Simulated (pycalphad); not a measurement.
CALPHAD calculation (pycalphad, COST 507 light-alloy database (1999)), 1 atm. These are 1990s assessments: newer ones move some temperatures and phases. Phase fractions are per mole of atoms.

Question: Give the equilibrium state of Al-1.83Sn-1.87Zn (at.%) at 420 K.

Answer: 
```
T = 420.00 K, P = 101325 Pa, N = 1 mol of atoms
G = -12807 J/mol, H = 3336 J/mol, S = 38.44 J/(mol K)  (SER reference)
chemical potentials (J/mol): Al -12498, Sn -22126, Zn -19603
phase             fraction      x(Al)      x(Sn)      x(Zn)
FCC_A1              0.9816     0.9810   4.04e-06     0.0190
BCT_A5              0.0184     0.0031     0.9940     0.0028
```

Question: Give the equilibrium state of Al-1.83Sn-1.87Zn (at.%) at 500 K.

Answer: 
```
T = 500.00 K, P = 101325 Pa, N = 1 mol of atoms
G = -16074 J/mol, H = 5604 J/mol, S = 43.36 J/(mol K)  (SER reference)
chemical potentials (J/mol): Al -15650, Sn -27380, Zn -26845
phase             fraction      x(Al)      x(Sn)      x(Zn)
FCC_A1              0.9804     0.9818   3.77e-05     0.0181
LIQUID              0.0196     0.0180     0.9339     0.0481
```

FCC_A1 is fcc; BCT_A5 is bct (Sn).
